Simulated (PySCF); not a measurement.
Gas-phase reaction: BH₂F + F₂ ⇌ BF₃ + 2 H

Computed with PySCF and rigid-rotor harmonic-oscillator thermochemistry at 1 bar. † marks an energy on the PBE0/def2-TZVP geometry and frequencies; other levels use their own. 6-31G* has spherical d functions here. Open shells (unrestricted): H (multiplicity 2); the rest are closed-shell singlets. BH₂F: computed as isolated molecules; such fragments, hydroxides, amides, oligomers or adducts are transient or little studied in the gas. The harmonic model lacks anharmonicity and excited electronic states, which grow with temperature; levels with a mode under 35 cm⁻¹ are left out.

ΔH° and ΔS° at 298 K: BLYP/def2-TZVP† -346 kJ, 60 J/K; HF/6-31G* -540 kJ, 59 J/K; HF/def2-TZVP† -542 kJ, 60 J/K; PBE0/def2-QZVP† -403 kJ, 60 J/K; PBE0/def2-SVP† -422 kJ, 60 J/K.

Problem. With the heat capacities included, give log10 K (1 bar) at 500, 1400, 1600, 2000, 2500 K from BLYP/def2-TZVP†, HF/6-31G*, HF/def2-TZVP†, PBE0/def2-QZVP†, PBE0/def2-SVP†.

Solution. 
```csv
T (K),BLYP/def2-TZVP†,HF/6-31G*,HF/def2-TZVP†,PBE0/def2-QZVP†,PBE0/def2-SVP†
500,39.4,59.6,59.8,45.3,47.3
1400,16.9,24.1,24.2,19.0,19.7
1600,15.4,21.7,21.8,17.2,17.9
2000,13.3,18.4,18.4,14.8,15.3
2500,11.6,15.7,15.7,12.8,13.2
```
